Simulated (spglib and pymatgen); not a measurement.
```
Lu6FeBi2
1.0
    8.11113     0.00000     0.00000
   -4.05557     7.02444     0.00000
    0.00000     0.00000     4.12000
Lu Fe Bi
6 1 2
Direct
  0.23343   0.00000   0.50000
  0.76657   0.76657   0.50000
  0.00000   0.23343   0.50000
  0.61350   0.00000   0.00000
  0.38650   0.38650   0.00000
  0.00000   0.61350   0.00000
  0.00000   0.00000   0.00000
  0.33333   0.66667   0.50000
  0.66667   0.33333   0.50000
```

Q: Compute the reciprocal basis b1, b2, b3 (a_i·b_j = 2π δ_ij).

A: rows in 1/Å:
```
0.7746  0.4472  0.0000
0.0000  0.8945  0.0000
0.0000  0.0000  1.5250
```

Zone volume 1.057 Å⁻³.

Q: How many irreducible k-points remain of a Γ-centred 5×5×8 mesh, with time reversal?

A: 25 of 200.

Structure: Materials Project mp-1205874, relaxed with DFT. Worked out with spglib and pymatgen to 0.01 Å.
